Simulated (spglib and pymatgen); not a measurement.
Space group Cmcm (No. 63); a = 9.9595 Å, b = 8.0112 Å, c = 10.0544 Å, α = β = γ = 90.00°

```tsv
atom	site	symmetry	x	y	z
Sm	4c	m2m	0.0000	0.1413	0.2500
Sm	8e	2..	0.2986	0.0000	0.0000
Ga	8f	m..	0.0000	0.1807	0.5432
Sn	8g	..m	0.3003	0.2947	0.2500
Sn	4c	m2m	0.0000	0.5285	0.2500
```

Problem. Expand the sites to the full conventional cell.

Solution. 32 atoms, in fractional coordinates:

```tsv
atom	x	y	z
Sm	0.0000	0.1413	0.2500
Sm	0.0000	0.8587	0.7500
Sm	0.5000	0.3587	0.7500
Sm	0.5000	0.6413	0.2500
Sm	0.2014	0.5000	0.0000
Sm	0.2014	0.5000	0.5000
Sm	0.2986	0.0000	0.0000
Sm	0.2986	0.0000	0.5000
Sm	0.7014	0.0000	0.0000
Sm	0.7014	0.0000	0.5000
Sm	0.7986	0.5000	0.0000
Sm	0.7986	0.5000	0.5000
Ga	0.0000	0.1807	0.5432
Ga	0.0000	0.1807	0.9568
Ga	0.0000	0.8193	0.0432
Ga	0.0000	0.8193	0.4568
Ga	0.5000	0.3193	0.0432
Ga	0.5000	0.3193	0.4568
Ga	0.5000	0.6807	0.5432
Ga	0.5000	0.6807	0.9568
Sn	0.1997	0.2053	0.7500
Sn	0.1997	0.7947	0.2500
Sn	0.3003	0.2947	0.2500
Sn	0.3003	0.7053	0.7500
Sn	0.6997	0.2947	0.2500
Sn	0.6997	0.7053	0.7500
Sn	0.8003	0.2053	0.7500
Sn	0.8003	0.7947	0.2500
Sn	0.0000	0.4715	0.7500
Sn	0.0000	0.5285	0.2500
Sn	0.5000	0.0285	0.2500
Sn	0.5000	0.9715	0.7500
```

Structure: Materials Project mp-1208826, relaxed with DFT. Analysis: spglib and pymatgen, 0.01 Å.
